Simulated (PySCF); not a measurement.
The numbers are results of TPSSh-D3(BJ)/def2-TZVP // CAM-B3LYP-D3(BJ)/def2-TZVP in PySCF, not measurements. Isolated molecules, 0 K electronic values unless said otherwise. One relaxed conformer stands for a flexible species; it need not be the lowest. Excitations are Tamm–Dancoff values on a coarser integration grid. The basis has no diffuse functions, so Rydberg states are missing or too high.

Reference species (SMILES): `BB1BC1` (neutral, multiplicity 1).

* **HOMO–LUMO gap**: 4.38 eV
* **LUMO**: -2.32 eV
* **S1–T1 gap (TDA)**: 0.95 eV

Changed species: `B=BBC`.

Q: Predict the effect on the HOMO–LUMO gap, LUMO and S1–T1 gap (TDA).

A: the HOMO–LUMO gap falls by 3.12 eV, to 1.26 eV; the LUMO decreases by 1.98 eV, to -4.30 eV; the S1–T1 gap (TDA) drops by 2.57 eV, to -1.62 eV.
